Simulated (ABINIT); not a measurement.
Worked example: self-consistent single point of ZrO2 (P4_2/nmc, 6 atoms in the cell) in ABINIT.

Method: PBE, norm-conserving pseudopotentials (PseudoDojo nc-sr-05 PBE standard) (plane waves; ABINIT).

The change in words: lattice scaled by 0.98. Reference geometry:
```
CELL_PARAMETERS angstrom
      3.56345     0.00000     0.00000
      0.00000     3.56345     0.00000
      0.00000     0.00000     5.17186
ATOMIC_POSITIONS crystal
  Zr 0.00000 0.00000 0.00000
  Zr 0.50000 0.50000 0.50000
  O  0.00000 0.50000 0.30177
  O  0.00000 0.50000 0.80177
  O  0.50000 0.00000 0.19823
  O  0.50000 0.00000 0.69823
```

Reference input (self-consistent single point, DFT, PBE, plane waves, norm-conserving pseudopotentials (PseudoDojo nc-sr-05 PBE standard)): pseudos = [Zr.upf, O.upf]; ecut = 42 Ha; ixc = 11; occopt = 1; ngkpt = 9 9 7; nshiftk = 1; shiftk = 0 0 0; potentials = PseudoDojo nc-sr-05 PBE standard; nband = 28; kptopt = 1; nstep = 100; tolvrs = 1e-12. This run's input differs from it in these lines:

```diff
@@ -3,3 +3,3 @@
 pseudos "Zr.upf, O.upf"
-acell 6.7339407793 6.7339407793 9.7734046241
+acell 6.5992618882 6.5992618882 9.5779370229
 rprim
@@ -14,7 +14,7 @@
          0.0000000000    0.0000000000    0.0000000000
-         1.7817240000    1.7817240000    2.5859315000
-         0.0000000000    1.7817240000    1.5607130975
-         0.0000000000    1.7817240000    4.1466445975
-         1.7817240000    0.0000000000    1.0252184025
-         1.7817240000    0.0000000000    3.6111499025
+         1.7460895000    1.7460895000    2.5342130000
+         0.0000000000    1.7460895000    1.5294989140
+         0.0000000000    1.7460895000    4.0637119140
+         1.7460895000    0.0000000000    1.0047140860
+         1.7460895000    0.0000000000    3.5389270860
       Angstrom
```

Output (repeated stretches shortened):

```
--- !BeginCycle
solver: {iscf: 7, nstep: 100, nline: 4, wfoptalg: 0, }
tolerances: {tolvrs: 1.00E-12, }
...

     iter   Etot(hartree)      deltaE(h)  residm     vres2
 ETOT  1  -167.18154910193    -1.672E+02 1.522E-01 1.826E+03
 ETOT  2  -166.51470301524     6.668E-01 7.839E-02 4.031E+03
 ETOT  3  -167.78491438921    -1.270E+00 2.757E-02 5.091E+01
 ETOT  4  -167.79624559145    -1.133E-02 2.110E-02 1.498E+01
 ETOT  5  -167.79878408556    -2.538E-03 3.147E-03 1.674E+00
   [... 5 lines left out ...]
 ETOT 11  -167.79933702219    -1.560E-11 4.867E-06 2.990E-09
 ETOT 12  -167.79933702219    -2.700E-12 2.240E-06 9.711E-11
 ETOT 13  -167.79933702219     3.411E-13 8.699E-07 1.004E-12
 ETOT 14  -167.79933702219     3.411E-13 2.883E-07 3.872E-14
 At SCF step   14       vres2   =  3.87E-14 < tolvrs=  1.00E-12 =>converged.

 Cartesian components of stress tensor (hartree/bohr^3)
  sigma(1 1)= -1.06155301E-03  sigma(3 2)=  0.00000000E+00
  sigma(2 2)= -1.06155301E-03  sigma(3 1)=  0.00000000E+00
  sigma(3 3)= -9.37624920E-04  sigma(2 1)=  0.00000000E+00

 ----iterations are completed or convergence reached----

 reduced coordinates (array xred) for    6 atoms
       0.000000001092      0.000000001092      0.000000001094
       0.500000001092      0.500000001092      0.500000001094
       0.000000001092      0.500000001092      0.301770001316
       0.000000001092      0.500000001092      0.801770001316
       0.500000001092      0.000000001092      0.198230000871
       0.500000001092      0.000000001092      0.698230000871
 cartesian forces (eV/Angstrom) at end:
   [... lines left out ...]
 Fermi (or HOMO) energy (hartree) =   0.31633   Average Vxc (hartree)=  -0.45293
   [... lines left out ...]
total_energy        : -1.67799337022190E+02
total_energy_eV     : -4.56605217116433E+03
band_energy         : -9.75461766614544E+00
...

-Cartesian components of stress tensor (GPa)         [Pressure=  3.0017E+01 GPa]
- sigma(1 1)= -3.12319627E+01  sigma(3 2)=  0.00000000E+00
- sigma(2 2)= -3.12319627E+01  sigma(3 1)=  0.00000000E+00
- sigma(3 3)= -2.75858729E+01  sigma(2 1)=  0.00000000E+00

 Calculation completed.
```

The run converged in 14 iterations. Against the reference run the free energy rises by 81.2 meV/atom, the pressure goes from 11.24 to 30.02 GPa, the largest force goes from 0.150 to 0.513 eV/Å and the gap on the mesh goes from 4.160 to 4.330 eV.

The starting cell comes from a database of computed structures (which also holds hypothetical and non-ambient phases and stackings), without a prior relaxation at this level. Its lattice was rescaled by a random factor within 2.5 % of one. For this run, on top of that: lattice scaled by 0.98. With a pressure of about 30 GPa the cell is away from its equilibrium volume at this level.

Cost on one core of a shared machine: roughly 6 min.
